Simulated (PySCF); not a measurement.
Gas-phase reaction: 2 GaH(CH3)2 + 2 HCN + C3H8 = 2 Ga(CH3)3.NH3 + 3 C

Energies from PySCF, thermal terms from the rigid-rotor harmonic-oscillator model, ideal gas at 1 bar. † marks an energy on the PBE0/def2-TZVP geometry and frequencies; other levels use their own. 6-31G* has spherical d functions here. Open shells (unrestricted): C (multiplicity 3); the rest are closed-shell singlets. Spin-orbit splitting is ignored; it lowers the true energy and changes the entropy of C. Ga: all electrons, no relativistic terms. Adducts (Ga(CH3)3.NH3) have no counterpoise correction, and HF, PBE, BLYP, B3LYP and PBE0 lack dispersion. GaH(CH3)2: computed as isolated molecules; such fragments, hydroxides, amides, oligomers or adducts are transient or little studied in the gas.

M06-2X/def2-TZVP† gives ΔH°(298 K) = 1653 kJ.

Task: What do ωB97X-V/def2-TZVP†, HF/6-31G*, PBE/def2-TZVP† give?

Result: ωB97X-V/def2-TZVP†: 1661 kJ; HF/6-31G*: 1230 kJ; PBE/def2-TZVP†: 1782 kJ. For scale, ΔH°(298 K) is 1653 kJ at this level, 1670 kJ at ωB97M-V/def2-TZVP†, and runs from 1214 to 1896 kJ over the 17 levels computed.
